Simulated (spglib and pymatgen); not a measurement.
## Sr2MnWO6: one structure

The cell below is in an arbitrary setting: basis, origin, orientation and order of atoms are not standard.

```
Sr2MnWO6
1.0
    4.68235    -8.30181     2.96219
   -7.65533     5.02468     3.89126
   -9.71981     5.99996    -1.42958
Mn O Sr W
2 12 4 2
Direct
  0.70395   0.53020   0.09566
  0.70395   0.53020   0.59566
  0.36505   0.79800   0.02696
  0.43895   0.26640   0.62886
  0.04285   0.72200   0.20476
  0.43895   0.86280   0.53246
  0.04285   0.26240   0.16436
  0.96895   0.19760   0.65886
  0.96895   0.79400   0.56246
  0.50845   0.77760   0.91726
  0.50845   0.81180   0.38306
  0.36505   0.33840   0.98656
  0.89945   0.24860   0.80826
  0.89945   0.28280   0.27406
  0.44865   0.31170   0.30816
  0.44865   0.24730   0.87256
  0.95925   0.74870   0.88316
  0.95925   0.81310   0.31876
  0.20395   0.03020   0.09566
  0.20395   0.03020   0.59566
```

### Question
What is the symmetry of this crystal? Give space group, standard cell and sites.

### Answer
Monoclinic, point group 2/m, Pearson symbol mP20; the primitive cell holds 20 atoms. Sites, in one of the equivalent choices of origin:

Space group P2₁/c (No. 14); a = 5.7466 Å, b = 5.7900 Å, c = 9.9495 Å, α = γ = 90.00°, β = 125.20°

```tsv
atom	site	symmetry	x	y	z
Sr	4e	1	0.2447	0.0322	0.2507
Mn	2b	-1	0.5000	0.5000	0.5000
W	2c	-1	0.0000	0.0000	0.5000
O	4e	1	0.1611	0.2702	0.4620
O	4e	1	0.7650	0.2982	0.0344
O	4e	1	0.3045	0.4829	0.2355
```

Coordinates from mp-19315 of the Materials Project (computed, not measured). Analysis: spglib and pymatgen, 0.01 Å.
